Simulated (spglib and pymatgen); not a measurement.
```
Ba2Li3TaN4
1.0
    5.68285    -2.85936     0.00000
    5.68285     2.85936     0.00000
   -5.37521     0.00000     9.75124
Ba Li Ta N
4 6 2 8
Cartesian
  1.85715  -1.61091   3.78621
  4.13333   1.61091   5.96503
  6.82094  -1.61091   1.08941
 -0.83045   1.61091   8.66183
  4.33904  -0.66131   2.43781
  1.65144   0.66131   7.31343
  1.22076   1.18086   4.46256
  4.76973  -1.18086   5.28868
  7.45733   1.18086   0.41306
 -1.46685  -1.18086   9.33818
  4.33904   2.07321   2.43781
  1.65144  -2.07321   7.31343
 -3.19727  -0.39053   8.65198
  9.18775   0.39053   1.09926
  6.50015  -0.39053   5.97488
 -0.50967   0.39053   3.77636
  5.68369   0.91191   1.58321
  0.30679  -0.91191   8.16803
  2.99439   0.91191   3.29241
  2.99609  -0.91191   6.45883
```

Give the reciprocal lattice vectors (with 2π) and the volume of the Brillouin zone.

rows in 1/Å:
```
 0.5528  -1.0987   0.3047
 0.5528   1.0987   0.3047
 0.0000   0.0000   0.6443
```

Zone volume 0.7827 Å⁻³.

How many irreducible k-points remain of a Γ-centred 10×10×6 mesh, with time reversal?

172 of 600.

The structure is the DFT-relaxed one (GGA, GGA+U or r2SCAN) of Materials Project entry mp-573677. Worked out with spglib and pymatgen to 0.01 Å.
